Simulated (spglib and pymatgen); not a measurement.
Space group P-3m1 (No. 164); a = 5.9060 Å, b = 5.9060 Å, c = 7.8040 Å, α = 90.00°, β = 90.00°, γ = 120.00°

| atom | site | symmetry | x | y | z |
|---|---|---|---|---|---|
| Rb | 1a | -3m. | 0.0000 | 0.0000 | 0.0000 |
| Sc | 1b | -3m. | 0.0000 | 0.0000 | 0.5000 |
| Mo | 2d | 3m. | 0.3333 | 0.6667 | 0.2660 |
| O | 6i | .m. | 0.1650 | 0.3300 | 0.3379 |
| O | 2d | 3m. | 0.3333 | 0.6667 | 0.0420 |

Question: What layers does a cut along (001) meet, and what is the surface unit cell?

Answer: Surface mesh 5.906 Å × 5.906 Å, angle 120.0°, area 30.21 Å². The stacking repeats (up to a lateral shift) every 7.804 Å. Layers (atoms within 0.1 Å grouped), per mesh:

| layer | height (Å) | atoms | formal charge | gap to next (Å) |
|---|---|---|---|---|
| 1 | 0.00 | Mo | +6 | 0.56 |
| 2 | 0.56 | O3 | -6 | 1.27 |
| 3 | 1.83 | Sc | +3 | 1.27 |
| 4 | 3.09 | O3 | -6 | 0.56 |
| 5 | 3.65 | Mo | +6 | 1.75 |
| 6 | 5.40 | O | -2 | 0.33 |
| 7 | 5.73 | Rb | +1 | 0.33 |
| 8 | 6.06 | O | -2 | 1.75 |

With formal charges Rb +1, Sc +3, Mo +6, O -2: every repeat unit of whole layers carries a dipole, Tasker type III (polar); the ideal cut needs charge compensation.

Structure: Materials Project mp-1209180, relaxed with DFT. By spglib and pymatgen, symprec 0.01 Å.
